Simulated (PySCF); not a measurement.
Gas-phase reaction: 2 GeCl₃ + 2 HCl + GeHCl → 3 GeHCl₃

Computed with PySCF (xtb for GFN2) and rigid-rotor harmonic-oscillator thermochemistry at 1 bar. † marks an energy on the PBE0/def2-TZVP geometry and frequencies; other levels use their own. MP2 freezes the core. Open shells (unrestricted): GeCl₃ (multiplicity 2); the rest are closed-shell singlets. GFN2 has no spin-polarisation term. Ge: all electrons, no relativistic terms. GeCl₃, GeHCl: computed as isolated molecules; such fragments, hydroxides, amides, oligomers or adducts are transient or little studied in the gas. MP2 isn't extrapolated to the basis-set limit; its ΔH°(298 K) is -515.2 kJ in def2-SVP and -523.3 kJ in def2-TZVPP. The harmonic model lacks anharmonicity and excited electronic states, which grow with temperature; levels with a mode under 35 cm⁻¹ are left out.

ΔH° and ΔS° at 298 K: GFN2-xTB -312 kJ, -320 J/K; MP2/def2-SVP† -515 kJ, -321 J/K; PBE/def2-TZVP† -413 kJ, -321 J/K.

Question: With the heat capacities included, give log10 K (1 bar) at 500, 600, 1600, 2000, 2500 K from GFN2-xTB, MP2/def2-SVP†, PBE/def2-TZVP†.

Answer: 
```json
[
 {"T (K)": "500", "GFN2-xTB": "15.9", "MP2/def2-SVP†": "37.0", "PBE/def2-TZVP†": "26.4"},
 {"T (K)": "600", "GFN2-xTB": "10.5", "MP2/def2-SVP†": "28.1", "PBE/def2-TZVP†": "19.2"},
 {"T (K)": "1600", "GFN2-xTB": "-5.9", "MP2/def2-SVP†": "0.5", "PBE/def2-TZVP†": "-2.8"},
 {"T (K)": "2000", "GFN2-xTB": "-7.7", "MP2/def2-SVP†": "-2.6", "PBE/def2-TZVP†": "-5.3"},
 {"T (K)": "2500", "GFN2-xTB": "-9.1", "MP2/def2-SVP†": "-5.1", "PBE/def2-TZVP†": "-7.2"}
]
```
